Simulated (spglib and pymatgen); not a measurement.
Film: SrMgF4, Cmc2₁ (No. 36), a = 3.9936 Å, b = 14.6054 Å, c = 5.6875 Å, α = β = γ = 90.00°.

Substrate: GaAs, F-43m (No. 216), a = b = c = 5.7502 Å, α = β = γ = 90.00°; face (001).

Task: Find a small coincidence cell for low-index faces of SrMgF4 on GaAs (001), and its misfit.

Result: One answer among several that fit: lattice matching after Zur and McGill, cells up to 250 Å², about 3 % in length and 1 % in angle, strain as put on the film; geometry alone, chemistry at the interface ignored.

```
film face  film meshes  substrate meshes  area (Å²)  side 1 (Å)  side 2 (Å)  angle (°)  strain 1 (%)  strain 2 (%)
---------  -----------  ----------------  ---------  ----------  ----------  ---------  ------------  ------------
(100)                2                10      165.3        5.75       28.75       90.0          +1.1          -1.6
(010)                5                 7      115.7        4.07       28.46       90.0          +1.8          +0.1
(001)                4                 7      115.7        4.07       28.46       90.0          +1.8          -2.6
(110)                3                 8      132.3        5.75       23.00       90.0          +1.1          +1.3
```

GaAs: Structure: Materials Project mp-2534, relaxed with DFT.

Structure: Materials Project mp-1095258, relaxed with DFT. By spglib and pymatgen, symprec 0.01 Å.
